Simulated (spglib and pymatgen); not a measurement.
Space group I4/mmm (No. 139); a = b = 3.885 Å, c = 10.838 Å, α = β = γ = 90.00°

```
atom  site  symmetry       x       y       z
----  ----  --------  ------  ------  ------
Er      2a     4/mmm  0.0000  0.0000  0.0000
Fe      4d      -4m2  0.0000  0.5000  0.2500
Ge      4e       4mm  0.0000  0.0000  0.3867
```

Q: List all atoms of the conventional cell.

A: 10 atoms, in fractional coordinates:

```csv
atom,x,y,z
Er,0.0000,0.0000,0.0000
Er,0.5000,0.5000,0.5000
Fe,0.0000,0.5000,0.2500
Fe,0.0000,0.5000,0.7500
Fe,0.5000,0.0000,0.2500
Fe,0.5000,0.0000,0.7500
Ge,0.0000,0.0000,0.3867
Ge,0.0000,0.0000,0.6133
Ge,0.5000,0.5000,0.1133
Ge,0.5000,0.5000,0.8867
```

Structure: Materials Project mp-5451, relaxed with DFT. By spglib and pymatgen, symprec 0.01 Å.
